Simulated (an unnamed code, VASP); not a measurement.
# Ta: VASP beside the unnamed code

One calculation is typed for both programs; each brings its own data sets and cutoff. How far apart do they land?

Calculated with the unnamed code; plane waves, with VASP 6.6.1 beside it; band structure at PBEsol, spin-orbit coupling and single point at PBEsol, spin-orbit coupling.

**1. The starting structure**

It takes space group Im-3m (No. 229, cubic). The conventional cell has a = 3.303 Å, b = 3.303 Å, c = 3.303 Å, α = 90.00°, β = 90.00°, γ = 90.00°. Nearest to Ta lie 8 Ta at 2.86 Å.

**2. The unnamed code: band structure, PBEsol, spin-orbit coupling**

The unnamed code runs on its fully relativistic PAW (standard-fr) files.

A single point gives forces, pressure and levels at one fixed geometry, so differences don't come from the geometry; what else differs is listed under the comparison.

Input file input.yaml:

```yaml
crystal:
  lattice:
    - [-1.65128, 1.65128, 1.65128]
    - [1.65128, -1.65128, 1.65128]
    - [1.65128, 1.65128, -1.65128]
  atoms:
    - { symbol: Ta, position: [0.0, 0.0, 0.0] }
hamiltonian:
  xc: pbesol
  pseudopotentials: { kind: paw_fr }
magnetization:
  noncollinear: true
  spin_orbit: true
kpoints:
  mp_grid: { grid: [14, 14, 14] }
  band_path:
    path:
      - [0.0, 0.0, 0.0]
      - [0.1, -0.1, 0.1]
      - [0.2, -0.2, 0.2]
      - [0.3, -0.3, 0.3]
      - [0.43333, -0.43333, 0.43333]
      - [0.5, -0.5, 0.5]
      - [0.4, -0.4, 0.5]
      - [0.3, -0.3, 0.5]
      - [0.16667, -0.16667, 0.5]
      - [0.06667, -0.06667, 0.5]
      - [0.0, 0.0, 0.5]
      - [0.0, 0.0, 0.36667]
      - [0.0, 0.0, 0.26667]
      - [0.0, 0.0, 0.16667]
      - [0.0, 0.0, 0.06667]
      - [0.01667, 0.01667, 0.01667]
      - [0.06667, 0.06667, 0.06667]
      - [0.11667, 0.11667, 0.11667]
      - [0.16667, 0.16667, 0.16667]
      - [0.23333, 0.23333, 0.23333]
      - [0.26667, 0.2, 0.26667]
      - [0.31667, 0.05, 0.31667]
      - [0.38333, -0.15, 0.38333]
      - [0.43333, -0.3, 0.43333]
      - [0.48333, -0.45, 0.48333]
      - [0.23333, 0.23333, 0.26667]
      - [0.16667, 0.16667, 0.33333]
      - [0.11667, 0.11667, 0.38333]
      - [0.06667, 0.06667, 0.43333]
      - [0.0, 0.0, 0.5]
    npoints: 1
scf:
  occupations: { method: fermi_dirac, width: 0.05 }
  n_extra_bands: 12
output:
  forces: true
  stress: true
  eigenvalues: true
```

Started as:

```console
dft run input.yaml --threads 2 --pin off --max-ram 4608MiB --backend cpu --events-out ev --progress --plain --runs-dir out
```

Numbers of over 12 decimals in the logs are rounded to 6 here.

The program printed:

```text
scf.n_extra_bands = 12 over 13 filled bands (N_el = 13.0): the run solves 25 bands
Engine: dft, aarch64-unknown-linux-gnu
Pseudopotentials: kind: paw_fr
Pseudopotential: Ta, paw_fr, valence charge 13, recommended cutoff 420 eV (normal), Ta.paw#standard-fr
Functional definition: PBEsol
  exchange = pbesol_x
  correlation = pbesol_c
non-collinear run that drives no moment, with spin-orbit: no starting moment large enough to seed its density (crystal.atoms[].spin), no starting occupations that ask for one, no magnetisation constraint and no magnetic field, so the semilocal B_xc is pinned to zero
Crystal: 1 atoms, lattice volume = 18.010 Å³
Basis set: ecut = 420 eV, 369 PW (Γ), exchange–correlation on 40×40×40 points (8 copies of the dense FFT grid, shifted against one another)
Bands: 25, of which v1, the nominal top of the filled ones, is band 13 counted from 1 (12 counted from 0)
Symmetry: 48 space group operations + 48 with time reversal
Magnetic group: BNS 229.141 (UNI 1643), of the structure as read, at distance tolerance 2.6e-5 Å
k-points: 104 of 2744
Projection manifold: j_resolved (fully-relativistic pseudo-atomic orbitals)
Non-local potential: Ta, projectors of the file, l = 0: 3, l = 1: 4, l = 2: 4, l = 3: 2
PAW form: soft (Blöchl's): semilocal exchange-correlation on the pseudo side does not see the compensation charge
PAW frozen core: Ta, regenerated for the run's functional, and the local potential with it (the file was generated under x = pbe(κ = 0.804, μ = 0.219515), c = pbe(β = 0.066725))
PAW one-centre angular grid: Ta, 590 points (default); XC on 64 Gauss nodes
Initial density: superposition of atomic densities (chi_scale 0.1, normalization cell)
Initial wavefunctions: pseudopotential atomic-orbital guess
Functional: x = pbesol(κ = 0.804, μ = 0.123457), c = pbesol(β = 0.046)
SCF iter   1: F=—  HF=-9828.720732 eV  |F-HF|=—  |Δ(HF+E_count)|=         —  Δρ=4.15e-2  dr2=2.95e-1  dr2_m=0.00e0 (ungated)  ethr=3.10e-3  |M|=0.00e0 ∫|m|=0.00e0 μB  |m|>n=0.0e0 m-floor=0.0e0 τ_xc=0.0e0  β_m=0.30  ⟨swp⟩=5.8  Hψ=13063  notcnv=0  defer=84
preconditioner: auto → none  [metal: Δε(μ)=0.029 eV  Ē_g=10.813 eV  σ=0.050 eV  W_gap=0.14  n_scr=0 (ndim 8)  ℏωp=19.6 eV  f_vac=0.000  D(μ)=1.09/eV (n_scr^D=12)]
SCF iter   2: F=—  HF=-9828.638172 eV  |F-HF|=—  |Δ(HF+E_count)|=   8.26e-2  Δρ=2.52e-2  dr2=8.81e-2  dr2_m=0.00e0 (ungated)  ethr=2.27e-3  |M|=0.00e0 ∫|m|=0.00e0 μB  |m|>n=0.0e0 m-floor=0.0e0 τ_xc=0.0e0  β_m=0.49  ⟨swp⟩=2.0  Hψ=4068  notcnv=0  defer=565
SCF iter   3: F=—  HF=-9828.617141 eV  |F-HF|=—  |Δ(HF+E_count)|=   2.10e-2  Δρ=5.18e-3  dr2=1.69e-3  dr2_m=0.00e0 (ungated)  ethr=6.78e-4  |M|=0.00e0 ∫|m|=0.00e0 μB  |m|>n=0.0e0 m-floor=0.0e0 τ_xc=0.0e0  β_m=0.66  ⟨swp⟩=3.0  Hψ=3895  notcnv=0  defer=576
SCF iter   4: F=—  HF=-9828.618041 eV  |F-HF|=—  |Δ(HF+E_count)|=   9.00e-4  Δρ=2.17e-4  dr2=5.04e-6  dr2_m=0.00e0 (ungated)  ethr=1.30e-5  |M|=0.00e0 ∫|m|=0.00e0 μB  |m|>n=0.0e0 m-floor=0.0e0 τ_xc=0.0e0  β_m=0.70  ⟨swp⟩=1.1  Hψ=2151  notcnv=0  defer=576
SCF iter   5: F=—  HF=-9828.618047 eV  |F-HF|=—  |Δ(HF+E_count)|=   6.70e-6  Δρ=6.94e-5  dr2=1.94e-7  dr2_m=0.00e0 (ungated)  ethr=3.88e-8  |M|=0.00e0 ∫|m|=0.00e0 μB  |m|>n=0.0e0 m-floor=0.0e0 τ_xc=0.0e0  β_m=0.85  ⟨swp⟩=2.0  Hψ=3383  notcnv=0  defer=576
SCF iter   6: F=—  HF=-9828.618048 eV  |F-HF|=—  |Δ(HF+E_count)|=   2.80e-7  Δρ=1.26e-4  dr2=7.56e-7  dr2_m=0.00e0 (ungated)  ethr=7.69e-10  |M|=0.00e0 ∫|m|=0.00e0 μB  |m|>n=0.0e0 m-floor=0.0e0 τ_xc=0.0e0  β_m=0.85  ⟨swp⟩=9.2  Hψ=14046  notcnv=0
SCF iter   7: F=-9828.618047 eV  HF=-9828.618047 eV  |F-HF|=2.56e-9  |Δ(HF+E_count)|=   3.35e-7  Δρ=9.95e-6  dr2=5.02e-9  dr2_m=0.00e0 (ungated)  ethr=7.69e-10  |M|=0.00e0 ∫|m|=0.00e0 μB  |m|>n=0.0e0 m-floor=0.0e0 τ_xc=0.0e0  ⟨swp⟩=2.6  Hψ=7954  notcnv=0
SCF 1 converged in 7 iterations: F = -9828.618047 eV  dr2 = 5.02e-9
  greatest PAW one-centre occupation: 1.000 electrons in one spin orbital (limit 2), on the Ta atom at site 0 (counted from 0), in its partial waves of l = 0
NSCF: frozen V_eff on 30 k-points
SCF converged after 7 iterations
Magnetization: |M| = 0.0000 μB,  M = (+0.0000, +0.0000, +0.0000) μB
Absolute magnetization: 0.0000 μB (∫|m|)
  site 0: m = (+0.0000, +0.0000, +0.0000) μB, |m| = 0.0000 μB  (R = 1.18 Å)
Free energy (F): -9828.618047 eV
Harris-Foulkes:  -9828.618047 eV  (|F-HF|=2.56e-9)
Internal energy: -9828.609638 eV  (E = F + TS)
E sigma→0 (E₀):  -9828.613843 eV
Entropy (-TS):   -0.008409 eV (-8.409 meV/atom)
Fermi energy:    18.437240 eV
--- Per-component energies (eV) ---
  E_band       = -107.897060
  E_kinetic    = 365.741690
  E_local      = -550.178065  (includes V_loc(G=0)·N_el)
  E_nonlocal   = 14.255889
  E_hartree    = 190.230470
  E_xc         = -216.514755
  E_vxc        = -203.400748  (∫ρ·V_xc dr)
  E_paw        = -8291.551941  (= ΣΔE_a)
  E_vpaw       = -114.777237  (= ΣTr[D̂ρ^β])
  E_aug_tail   = 0.000152  (compensation charges beyond the density's cutoff)
  E_ewald      = -1340.811443
  E_core_change = 0.218366  (= ΣΔE_core)
  E_smearing   = -0.008409  (= −TS)
  E_closure    = 0.000000  (closes the sum)
  Σ components = -9828.618047   (vs F -9828.618047, Δ=0.00e0)
--- Forces (eV/Å), atoms counted from 1 ---
  atom   1  Ta     0.00000000    -0.00000000     0.00000000
  max |Σ_I F_I| component: 4.34e-24 eV/Å
--- Stress (GPa, compression-positive) ---
       -3.920879       0.000000       0.000000
        0.000000      -3.920879       0.000000
        0.000000       0.000000      -3.920879
  P = ⅓ Tr σ = -3.9209 GPa (-39.209 kbar)
--- Band table (eV; the first three rows and the last of 104) ---
  k-point 0: bands = [... 9 lower, 10.5748, 19.0466, 19.0466, 19.0466, 19.0466, 19.4689, 19.4689, 22.5200, ... 8 higher]
  k-point 1: bands = [... 9 lower, 10.8015, 18.9528, 18.9528, 19.0906, 19.0906, 19.5486, 19.5486, 22.2834, ... 8 higher]
  k-point 2: bands = [... 9 lower, 11.4414, 18.6261, 18.6261, 18.9108, 18.9108, 20.1199, 20.1199, 21.8966, ... 8 higher]
  k-point 103: bands = [... 9 lower, 14.6613, 14.6613, 14.6613, 25.1401, 25.1401, 25.1401, 25.1401, 25.4604, ... 8 higher]
```

Run time: 11 s. Hardware: 2 threads of Arm Neoverse N1, shared host; peak memory 0.39 GiB; 21 s of CPU time.

**3. VASP: band structure, PBEsol, spin-orbit coupling**

The same cell, functional, mesh and smearing now go to VASP, with its own data sets and cutoff.

Lines of VASP's logs that name or quote its potential files are left out.

Input file INCAR:

```
SYSTEM = Ta
PREC = Accurate
ENCUT = 400
EDIFF = 1E-06
NELM = 100
ISMEAR = -1
SIGMA = 0.05
LREAL = .FALSE.
ALGO = Normal
GGA = PS
LNONCOLLINEAR = .TRUE.
MAGMOM = 0 0 0
NBANDS = 22
GGA_COMPAT = .FALSE.
LASPH = .TRUE.
LSORBIT = .TRUE.
LMAXMIX = 4
LORBIT = 11
LWAVE = .FALSE.
LCHARG = .FALSE.
KPAR = 2
```

Input file POSCAR:

```
Ta
1.0
   -1.6512800000      1.6512800000      1.6512800000
    1.6512800000     -1.6512800000      1.6512800000
    1.6512800000      1.6512800000     -1.6512800000
Ta
1
Direct
    0.0000000000      0.0000000000      0.0000000000
```

Input file KPOINTS:

```
Automatic mesh
0
Gamma
14 14 14
0 0 0
```

Input file KPOINTS_OPT:

```
Line mode
16
Line-mode
Reciprocal
  0.00000000   0.00000000   0.00000000 GAMMA
  0.50000000  -0.50000000   0.50000000 H

  0.50000000  -0.50000000   0.50000000 H
  0.00000000   0.00000000   0.50000000 N

  0.00000000   0.00000000   0.50000000 N
  0.00000000   0.00000000   0.00000000 GAMMA

  0.00000000   0.00000000   0.00000000 GAMMA
  0.25000000   0.25000000   0.25000000 P

  0.25000000   0.25000000   0.25000000 P
  0.50000000  -0.50000000   0.50000000 H

  0.25000000   0.25000000   0.25000000 P
  0.00000000   0.00000000   0.50000000 N
```

Potentials, in the order of the species: Ta_pv (PBE family, release 64).

Started as:

```console
mpirun -np 2 vasp_ncl
```

The program printed:

```text
[banner, memory and clock lines left out]
running    2 mpi-ranks, on    1 nodes
 distrk:  each k-point on    1 cores,    2 groups
 distr:  one band on    1 cores,    1 groups

 POSCAR found type information on POSCAR Ta
 POSCAR found :  1 types and       1 ions
|                                                                             |
|               ----> ADVICE to this user running VASP <----                  |
|                                                                             |
|     You enforced a specific xc type in the INCAR file but a different       |
|     [... a line on the potential file left out ...]
|     I HOPE YOU KNOW WHAT YOU ARE DOING!                                     |
|                                                                             |

 LDA part: xc-table for (Slater+PW92), standard interpolation
 POSCAR, INCAR and KPOINTS ok, starting setup
 FFT: planning ... GRIDC
 FFT: planning ... GRID_SOFT
 FFT: planning ... GRID
 WAVECAR not read
 entering main loop
       N       E                     dE             d eps       ncg     rms          rms(c)
DAV:   1     0.811641056111E+02    0.81164E+02   -0.51234E+03  4576   0.850E+02
DAV:   2    -0.114440970916E+02   -0.92608E+02   -0.89808E+02  5390   0.287E+02
DAV:   3    -0.137823922851E+02   -0.23383E+01   -0.23174E+01  5540   0.448E+01
DAV:   4    -0.137936206487E+02   -0.11228E-01   -0.11226E-01  5222   0.335E+00
DAV:   5    -0.137937037130E+02   -0.83064E-04   -0.83053E-04  5506   0.260E-01    0.138E+01
DAV:   6    -0.133937670802E+02    0.39994E+00   -0.33061E-01  5282   0.654E+00    0.667E+00
DAV:   7    -0.132740630015E+02    0.11970E+00   -0.27570E-01  5320   0.549E+00    0.117E+00
DAV:   8    -0.132737895838E+02    0.27342E-03   -0.87644E-03  5388   0.553E-01    0.282E-01
DAV:   9    -0.132727516503E+02    0.10379E-02   -0.13304E-03  5396   0.456E-01    0.413E-02
DAV:  10    -0.132727350142E+02    0.16636E-04   -0.43255E-05  5208   0.782E-02    0.217E-02
DAV:  11    -0.132727327561E+02    0.22581E-05   -0.49859E-06  5434   0.262E-02    0.640E-03
DAV:  12    -0.132727327556E+02    0.45043E-09   -0.53152E-08  2996   0.264E-03
   1 F= -.13272733E+02 E0= -.13268172E+02  d E =-.912243E-02  mag=    -0.0000    -0.0000     0.0000
 Start KPOINTS_OPT (optional k-point list driver)
k-point batch [1-96\96]
       N       E                     dE             ncg
DAV:   1    -0.567155998200E+04   -0.37783E+05     4232
DAV:   2    -0.144938814144E+05   -0.88223E+04     5016
DAV:   3    -0.147045395965E+05   -0.21066E+03     5026
DAV:   4    -0.147055961651E+05   -0.10566E+01     5006
DAV:   5    -0.147056047486E+05   -0.85835E-02     4946
DAV:   6    -0.147056048701E+05   -0.12154E-03     5044
DAV:   7    -0.147056048723E+05   -0.22139E-05     4076
DAV:   8    -0.147056048724E+05   -0.10627E-06     3008
```

Hardware: 2 MPI ranks of AMD EPYC 7R43 (Zen 3), shared host.

Parts of OUTCAR (step 3):

```text
ion  position               nearest neighbor table
   1  0.000  0.000  0.000-

  LATTYP: Found a body centered cubic cell.
 ALAT       =     3.3025600000

 Subroutine GETGRP returns: Found 48 space group operations
 (whereof 48 operations were pure point group operations)

The static configuration has the point symmetry O_h .

 Found    104 irreducible k-points:

   k-points           NKPTS =    104   k-points in BZ     NKDIM =    104   number of bands    NBANDS=     22

   dimension x,y,z NGX =    20 NGY =   20 NGZ =   20
   dimension x,y,z NGXF=    40 NGYF=   40 NGZF=   40

   ENCUT  =  400.0 eV  29.40 Ry    5.42 a.u.   4.66  4.66  4.66*2*pi/ulx,y,z

   NELECT =      11.0000    total number of electrons

 k-points in reciprocal lattice and weights: Automatic mesh
   0.00000000  0.00000000  0.00000000       0.000
   0.07142857  0.00000000  0.00000000       0.004
   0.14285714  0.00000000  0.00000000       0.004
   0.21428571  0.00000000  0.00000000       0.004
   0.28571429  0.00000000  0.00000000       0.004
   0.35714286  0.00000000  0.00000000       0.004
   0.42857143  0.00000000  0.00000000       0.004
   0.50000000  0.00000000  0.00000000       0.002
   0.07142857  0.07142857  0.00000000       0.009
[...]
0.50000000  0.50000000  0.42857143       0.004
   0.50000000  0.50000000  0.50000000       0.000

 average (electrostatic) potential at core
       1 -36.2817

 E-fermi :   5.2889

 k-point     1 :       0.0000    0.0000    0.0000
  band No.  band energies     occupation
    ...
      4     -25.1405      1.00000
      5     -25.1405      1.00000
      6     -25.1405      1.00000
      7      -2.6076      1.00000
      8      -2.6076      1.00000
      9       5.8698      0.00001
     10       5.8698      0.00001
     11       5.8698      0.00001
     12       5.8698      0.00001
     13       6.2868      0.00000
    ...

 k-point     2 :       0.0714    0.0000    0.0000
  band No.  band energies     occupation
    ...
      4     -25.1998      1.00000
      5     -25.1519      1.00000
      6     -25.1519      1.00000
      7      -2.3767      1.00000
      8      -2.3767      1.00000
      9       5.7763      0.00006
     10       5.7763      0.00006
     11       5.9147      0.00000
     12       5.9147      0.00000
     13       6.3675      0.00000
    ...

 k-point     3 :       0.1429    0.0000    0.0000
  band No.  band energies     occupation
    ...
      4     -25.3619      1.00000
      5     -25.1834      1.00000
      6     -25.1834      1.00000
      7      -1.7257      1.00000
      8      -1.7257      1.00000
      9       5.4498      0.03848
     10       5.4498      0.03848
     11       5.7397      0.00012
     12       5.7397      0.00012
     13       6.9409      0.00000
    ...

  Total       -0.4264169     -0.4264169     -0.4264169      0.0000000     -0.0000000      0.0000000
  in kB      -37.9334938    -37.9334938    -37.9334938      0.0000000     -0.0000000      0.0000000
  external PRESSURE =     -37.9334938 kB  Pullay stress =       0.0000000 kB

  energy-cutoff  :      400.00
  volume of cell :       18.01
      direct lattice vectors                 reciprocal lattice vectors
    -1.651280000  1.651280000  1.651280000     0.000000000  0.302795407  0.302795407
     1.651280000 -1.651280000  1.651280000     0.302795407  0.000000000  0.302795407
     1.651280000  1.651280000 -1.651280000     0.302795407  0.302795407  0.000000000

 POSITION                                       TOTAL-FORCE (eV/Angst)
 -----------------------------------------------------------------------------------
      0.00000      0.00000      0.00000        -0.000000     -0.000000     -0.000000
 -----------------------------------------------------------------------------------
    total drift:                               -0.000000     -0.000000      0.000000

  FREE ENERGIE OF THE ION-ELECTRON SYSTEM (eV)
  ---------------------------------------------------
  free  energy   TOTEN  =       -13.2727327556 eV

  energy  without entropy=      -13.2636103269  energy(sigma->0) =      -13.26817154

 Spin-Orbit-Coupling matrix elements
 Ion:    1  E_soc:     -1.4154295

 total charge
# of ion       s       p       d       tot
------------------------------------------
    1        0.369   6.168   2.407   8.945

 magnetization (x)
# of ion       s       p       d       tot
------------------------------------------
    1       -0.000   0.000   0.000   0.000

 magnetization (y)
# of ion       s       p       d       tot
------------------------------------------
    1        0.000   0.000   0.000   0.000

 magnetization (z)
# of ion       s       p       d       tot
------------------------------------------
    1        0.000   0.000   0.000   0.000

[... 3 further parts left out ...]
```

At this level the cell is under a tension of 3.8 GPa, so at these settings it is away from equilibrium.

**4. Side by side**

Known differences besides the potentials themselves: spin-orbit coupling enters by fully relativistic files in the unnamed code and inside the spheres in VASP; the data sets hold 13 valence electrons in the unnamed code (fully relativistic PAW (standard-fr) files) and 11 in VASP; the cutoff is 420 eV in the unnamed code and 400 eV in VASP; the unnamed code makes its cores anew for this functional, VASP keeps those of its PBE data sets. Total energies have different zeros and are not compared.

The two programs side by side:

```csv
quantity,unnamed code,VASP,difference
pressure (GPa),-3.92,-3.79,-0.13
pressure without the unnamed code's Pulay correction (GPa),-3.97,-3.79,-0.18
```

Levels from 3 eV below to 2 eV above the Fermi level differ by 42 meV r.m.s. and 135 meV at most; each VASP level is matched to the nearest of the unnamed code, which flatters the figure a little. The unnamed code's pressure holds a Pulay correction of 0.05 GPa; VASP's holds none.

(Continued in part 2 of 2.)

[Lines on the potential files, build, host, timing and source positions are cut from VASP's logs without a mark.]

[Logs are printed without paths, hosts, clocks, repeated set-up lines and the standing remarks that a program may print on its own settings, such as how far it seeks lower states.]

[Hosts, paths, dates, database ids (printed as entryN), source tags and the programs' standing remarks are cut or masked in the printed files.]
